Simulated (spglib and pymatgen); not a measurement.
A powder of La3(CrN3)2 is tetragonal.

Simulated powder pattern, Cu Kα1, λ = 1.54056 Å (kinematic, ideal powder, no thermal factors, no anomalous dispersion; the 18 strongest lines at most, above 1 %, up to 2θ = 90°):

```json
[
 {"2θ (°)": "23.51", "I/Imax (%)": "26"},
 {"2θ (°)": "26.66", "I/Imax (%)": "13"},
 {"2θ (°)": "32.21", "I/Imax (%)": "100"},
 {"2θ (°)": "32.87", "I/Imax (%)": "59"},
 {"2θ (°)": "39.17", "I/Imax (%)": "7.9"},
 {"2θ (°)": "42.81", "I/Imax (%)": "30"},
 {"2θ (°)": "45.20", "I/Imax (%)": "7.3"},
 {"2θ (°)": "47.16", "I/Imax (%)": "31"},
 {"2θ (°)": "55.00", "I/Imax (%)": "7.8"},
 {"2θ (°)": "55.77", "I/Imax (%)": "11"},
 {"2θ (°)": "57.01", "I/Imax (%)": "9.7"},
 {"2θ (°)": "58.26", "I/Imax (%)": "36"},
 {"2θ (°)": "67.39", "I/Imax (%)": "7.9"},
 {"2θ (°)": "68.91", "I/Imax (%)": "9.2"},
 {"2θ (°)": "75.97", "I/Imax (%)": "9.1"},
 {"2θ (°)": "78.12", "I/Imax (%)": "7.6"},
 {"2θ (°)": "78.48", "I/Imax (%)": "9.5"},
 {"2θ (°)": "84.64", "I/Imax (%)": "8.2"}
]
```

Problem. What lattice and cell parameters give these lines?

Solution. Centring I, a = b = 3.8508 Å, c = 20.0432 Å, α = β = γ = 90.00°. Lines: 23.51° (101), 26.66° (006), 32.21° (105), 32.87° (110), 39.17° (107), 42.81° (116), 45.20° (0 0 10), 47.16° (200), 55.00° (206), 55.77° (1 0 11), 57.01° (1 1 10), 58.26° (215), 67.39° (2 0 10), 68.91° (220), 75.97° (2 1 11), 78.12° (305), 78.48° (310), 84.64° (316). The structure behind the pattern has space group I4/mmm (No. 139); the lines alone need not fix it.

Structure: Materials Project mp-569565, relaxed with DFT. Analysis: spglib and pymatgen, 0.01 Å.
